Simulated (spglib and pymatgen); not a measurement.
```cif
data_Fe4Gd4O12
_chemical_formula_sum 'Gd4 Fe4 O12'
_space_group_name_H-M_alt 'Pnma'
_space_group_IT_number 62
_space_group_name_Hall '-P 2ac 2n'
_cell_length_a 5.64185
_cell_length_b 7.68224
_cell_length_c 5.35764
_cell_angle_alpha 90.000
_cell_angle_beta 90.000
_cell_angle_gamma 90.000
loop_
_atom_site_label
_atom_site_type_symbol
_atom_site_symmetry_multiplicity
_atom_site_Wyckoff_symbol
_atom_site_fract_x
_atom_site_fract_y
_atom_site_fract_z
_atom_site_occupancy
Gd1 Gd 4 c 0.06582 0.25000 0.98336 1
Fe1 Fe 4 b 0.00000 0.00000 0.50000 1
O1 O 8 d 0.19634 0.55455 0.19436 1
O2 O 4 c 0.46448 0.25000 0.10567 1
```

Task: With the formal charges Gd +3, Fe +3, O -2, give the electrostatic site potentials and the Ewald energy per formula unit.

Result: Ewald energy -166.53 eV per GdFeO3 (-16068 kJ/mol). Potentials: Gd (4c) -29.74 V, Fe (4b) -35.60 V, O (8d) 22.70 V, O (4c) 23.12 V (zero of potential: the cell average). This is the point-charge term alone, without repulsion, polarisation or covalency.

Coordinates from mp-600576 of the Materials Project (computed, not measured). (spglib and pymatgen; tolerance 0.01 Å.)
